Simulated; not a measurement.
Input for the program: R-wB97M-V/def2-TZVPP on C2H8BN (SMILES BN(C)C), a point of a torsion scan.

Input for the program:
```yaml
crystal:
  periodic: [false, false, false]
  atoms:
    - {symbol: B, position_ang: [-0.80200327, 1.25495462, 0.52340319]}
    - {symbol: N, position_ang: [-0.10898721, 0.15115289, 0.07772232]}
    - {symbol: C, position_ang: [1.32945705, 0.01389059, 0.15851506]}
    - {symbol: C, position_ang: [-0.72717684, -1.00778709, -0.52487597]}
    - {symbol: H, position_ang: [-1.96726380, 1.28733338, 0.40377451]}
    - {symbol: H, position_ang: [-0.21274902, 2.14091445, 1.01450373]}
    - {symbol: H, position_ang: [1.79696777, 0.23698758, -0.80695106]}
    - {symbol: H, position_ang: [1.60454200, -1.00097197, 0.45532615]}
    - {symbol: H, position_ang: [1.72578581, 0.71359745, 0.89078265]}
    - {symbol: H, position_ang: [-1.79942069, -0.85404818, -0.60831613]}
    - {symbol: H, position_ang: [-0.31754383, -1.18738330, -1.52462469]}
    - {symbol: H, position_ang: [-0.54490743, -1.90143869, 0.08166146]}
basis:
  gaussian:
    orbitals: def2-TZVPP
hamiltonian:
  xc: {name: wB97M-V}
scf: {lower_state_search: off}
```

Program output:

```
WARN dft: RAYON_NUM_THREADS=1 ignored (pool sized by the plan → 1); use --threads N
Functional definition: wB97M-V
these checks for a lower state are left out or cut short: stability, starts, cluster_reference, orbital_swaps, neighbouring_geometries, increment
integrals: 0.17 GiB planned
1156 factors; their error is unknown
integrals: 0.21 GiB planned
322 factors; integrals over basis functions are off by at most 1.1e-5 eV
mean field: 1.60 GiB planned
mean field evaluation 1: about -4366.1865 eV, gradient 4.4e1 eV
mean field evaluation 2: about -4367.1296 eV, gradient 4.1e1 eV
mean field evaluation 4: about -4370.5323 eV, gradient 1.6e0 eV
mean field evaluation 8: about -4370.5302 eV, gradient 5.3e-2 eV
mean field evaluation 16: about -4370.5302 eV, gradient 1.4e-5 eV
mean field -4370.53018528 eV, -160.6140218572 hartree, gradient 3.5e-6 eV, S^2 0.000000; 0 other end points of the search recorded, 0 dependent functions left out
reference -4370.53023855 eV, -160.6140238148 hartree; 16, 16 occupied and 220, 220 virtual orbitals, 1156 factors
Total energy: -4370.53023855 eV, -160.6140238148 hartree
Checks for a lower state left out: stability, starts, cluster_reference, orbital_swaps, neighbouring_geometries, increment
```

Self-consistency was reached.

Cost: roughly 7 core-seconds.
